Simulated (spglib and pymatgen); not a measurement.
```cif
data_Dy2Ni12P7
_chemical_formula_sum 'Dy2 Ni12 P7'
_space_group_name_H-M_alt 'P-6'
_space_group_IT_number 174
_space_group_name_Hall 'P -6'
_cell_length_a 8.96467
_cell_length_b 8.96467
_cell_length_c 3.67006
_cell_angle_alpha 90.000
_cell_angle_beta 90.000
_cell_angle_gamma 120.000
loop_
_atom_site_label
_atom_site_type_symbol
_atom_site_symmetry_multiplicity
_atom_site_Wyckoff_symbol
_atom_site_fract_x
_atom_site_fract_y
_atom_site_fract_z
_atom_site_occupancy
Dy1 Dy 1 a 0.00000 0.00000 0.00000 1
Dy2 Dy 1 d 0.33333 0.66667 0.50000 1
Ni1 Ni 3 k 0.23600 0.28380 0.50000 1
Ni2 Ni 3 j 0.09980 0.39480 0.00000 1
Ni3 Ni 3 k 0.54710 0.12070 0.50000 1
Ni4 Ni 3 j 0.39250 0.21070 0.00000 1
P1 P 3 k 0.26320 0.03870 0.50000 1
P2 P 1 e 0.66667 0.33333 0.00000 1
P3 P 3 j 0.07400 0.62950 0.00000 1
```

Question: State what symmetry allows for the dielectric, piezoelectric and elastic tensors.

Answer: 
| Quantity | Value |
|---|---|
| Point group | -6 |
| Centre of inversion | no |
| Chiral (Sohncke) group | no |
| Spontaneous polarisation | forbidden |
| Dielectric tensor | 2 independent; non-zero ε11, ε22, ε33 |
| Piezoelectric tensor | 2 independent; non-zero d11, d12, d16, d21, d22, d26 |
| Elastic tensor | 5 independent; non-zero C11, C12, C13, C22, C23, C33, C44, C55, C66 |

(Cartesian frame: a along x, b in the xy plane; Voigt indices.)

The structure is the DFT-relaxed one (GGA, GGA+U or r2SCAN) of Materials Project entry mp-864836. Worked out with spglib and pymatgen to 0.01 Å.
